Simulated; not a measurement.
Reaction (SMILES): CC(C)O [propan-2-ol] → C[CH]O + [CH3] (CH3) (the C-C bond at the site shown breaks; other sites are not compared here)
Geometries: B3LYP-D3(BJ)/def2-TZVP minima from the program, one conformer each, not searched for the lowest.

Wanted: bond dissociation energy (electronic energy difference), in kcal/mol. Valence correlation only, unless marked. Open shells are spin-unrestricted. Spin-orbit coupling is left out. No relativistic terms. CBS marks a two-point X^-3 extrapolation of the correlation energy; Hartree-Fock from the larger set. [CCSD(T)-MP2]/basis is that difference in the basis named.

```json
[
 {"level": "RI-HF/cc-pVQZ", "program": "unnamed code", "bond dissociation energy (kcal/mol)": "61.9"}
]
```

Task: Estimate the value at RI-MP2/CBS(cc-pVTZ,cc-pVQZ)+[CCSD(T)-MP2]/cc-pVTZ as computed with an electronic-structure code.

Result: 93.4 kcal/mol, so RI-HF/cc-pVQZ differs from it by -31.5 kcal/mol.
